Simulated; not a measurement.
Seven cases of atomisation energy with Al to Br (electronic energies, kcal/mol); geometries: B3LYP-D3(BJ)/def2-TZVP. The cases were drawn at random from those of this class that have a high level and all functionals, leaving out states under which another spin lies or may lie. Left out are anions, K, Ca, elements past Kr, ionisation of Li, Na and Mg, pi-pi* triplets of linear molecules and other triplets made from a closed-shell parent. Runs that doubt their state, and full CI more than 15 mEh from coupled cluster, are set aside; a case stays where another high level and all functionals remain. AFQMC serves as high level only in triple zeta or larger, with a steady walk, a bar under 0.8 kcal/mol and agreement with other high levels or trials where they ran; where none ran, an unstable determinant or (outside 3d species) a high T1 diagnostic also bars it, so strongly correlated cases are thinned. No case was kept or dropped by the size of a functional's miss. High levels with a bar over 0.5 kcal/mol are left out too, and the seventh case lies inside the range of the six. Affinities count positive where energy is released, gaps as the second state minus the first. B3LYP is by the program in def2-TZVPD. High levels: P = CCSD(T)/CBS(cc-pV(Q+d)Z,cc-pV(5+d)Z) + [CCSDT(Q) - CCSD(T)]/cc-pV(D+d)Z + core + X2C; Q = CCSD(T)/CBS(cc-pV(Q+d)Z,cc-pV(5+d)Z) + [CCSDT(Q) - CCSD(T)]/cc-pV(Q+d)Z + [CCSDTQ - CCSDT(Q)]/cc-pV(D+d)Z + core + X2C; R = CCSD(T)/CBS(cc-pV(Q+d)Z,cc-pV(5+d)Z) + [CCSDT(Q) - CCSD(T)]/cc-pV(T+d)Z + [CCSDTQ - CCSDT(Q)]/cc-pV(D+d)Z + core + X2C; S = CCSD(T)/CBS(cc-pV(T+d)Z,cc-pV(Q+d)Z) + [CCSDT(Q) - CCSD(T)]/cc-pV(D+d)Z + core + X2C; T = CCSD(T)/CBS(cc-pVQZ,cc-pV5Z) + [CCSDT(Q) - CCSD(T)]/cc-pVTZ. Open shells are spin-unrestricted; no spin-orbit coupling. Cores are frozen in correlated methods (noble-gas shells, and filled d and f shells in the p block). Rows without X2C or -DK are non-relativistic. CBS(X,Y): correlation extrapolated as X^-3, Hartree-Fock from the larger set (Q,5: extrapolated as (X+1)exp(-9√X)). A bracket is a step between two methods taken in the basis named. Functionals run without relativity, which enters their misses. 'core' is core correlation in cc-pwCVTZ (1s frozen past Ne), 'X2C' scalar relativity in cc-pVTZ-DK, both at CCSD(T). For partners of very few electrons the exact lower level stands in for a higher one. The T1 diagnostic of O2Si (O=[Si]=O, singlet) reaches 0.027 in the sets run. The restricted determinant of HFSi (F[SiH], singlet) is unstable towards broken spin symmetry in at least one set run. The UHF reference of NSi (N#[Si], doublet) is spin-contaminated (<S^2> up to 0.45 over the pure value in the sets run).

```csv
case,B3LYP,level,high level
CH4O2Si (SMILES O=C(O)[SiH3]),700.6,S,709.1
"CHCl3 (chloroform, SMILES ClC(Cl)Cl)",332.5,P,346.4
"SiH4 (silane, SMILES [SiH4])",323.7,R,323.9
SiHF (SMILES F[SiH]),216.9,Q,220.0
"SiN (SMILES N#[Si], doublet)",108.1,Q,109.3
SiO2 (SMILES [Si](=O)=O),288.8,R,298.0
CH6Ge (SMILES [CH3][GeH3]),592.1,T,withheld
```

Task: Fit a straight line from B3LYP to the high level over the first six rows by least squares, predict the seventh, and compare with the calculation.

Result: Means: B3LYP 328.43, high level 334.45. Sxx = 201104, Sxy = 203348, slope 1.0112, intercept +2.34 kcal/mol; residual standard deviation 5.5 kcal/mol. Seventh row: 1.0112·(592.1) +2.34 = 601.1 kcal/mol. The calculation gave 595.7 kcal/mol: the line differs from it by +5.4, B3LYP itself by -3.6.
